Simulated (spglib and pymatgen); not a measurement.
Space group I4/mmm (No. 139); a = 3.8889 Å, b = 3.8889 Å, c = 23.4148 Å, α = 90.00°, β = 90.00°, γ = 90.00°

```
atom  site  symmetry       x       y       z
----  ----  --------  ------  ------  ------
Pr      4e       4mm  0.0000  0.0000  0.3343
Ti      4e       4mm  0.0000  0.0000  0.0774
S       4e       4mm  0.0000  0.0000  0.2033
O       8g      2mm.  0.0000  0.5000  0.0960
O       2a     4/mmm  0.0000  0.0000  0.0000
```

Do the factor-group analysis of the Γ-point phonons.

Point group 4/mmm, 11 atoms in the primitive cell, 33 modes. Γ = 4A1g + B1g + 5Eg + 5A2u + B2u + 6Eu. Acoustic: A2u + Eu. IR active: 4A2u + 5Eu. Raman active: 4A1g + B1g + 5Eg. Silent: B2u. (Labels as in phonopy's character tables, standard setting.)

Coordinates from mp-552963 of the Materials Project (computed, not measured). By spglib and pymatgen, symprec 0.01 Å.
